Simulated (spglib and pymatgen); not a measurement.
Film: SmMgIn, P-62m (No. 189), a = b = 7.6178 Å, c = 4.7245 Å, α = β = 90.00°, γ = 120.00°.

Substrate: Cu, Fm-3m (No. 225), a = b = c = 3.5774 Å, α = β = γ = 90.00°; face (111).

Question: How well do low-index faces of SmMgIn match Cu (111)? Give a small common cell within about 3 % in length and 1 % in angle.

Answer: Several could match; the one computed here: lattice matching after Zur and McGill, cells up to 250 Å², about 3 % in length and 1 % in angle, strain as put on the film; geometry alone, chemistry at the interface ignored.

| film face | film meshes | substrate meshes | area (Å²) | side 1 (Å) | side 2 (Å) | angle (°) | strain 1 (%) | strain 2 (%) |
|---|---|---|---|---|---|---|---|---|
| (001) | 1 | 9 | 49.9 | 7.59 | 7.59 | 60.0 | -0.4 | -0.4 |
| (100) | none | – | – | – | – | – | – | – |
| (110) | none | – | – | – | – | – | – | – |
| (101) | 3 | 33 | 182.9 | 7.59 | 24.39 | 81.1 | -0.4 | -1.0 |

Cu: The structure is the DFT-relaxed one (GGA, GGA+U or r2SCAN) of Materials Project entry mp-30.

The structure is the DFT-relaxed one (GGA, GGA+U or r2SCAN) of Materials Project entry mp-21456. By spglib and pymatgen, symprec 0.01 Å.
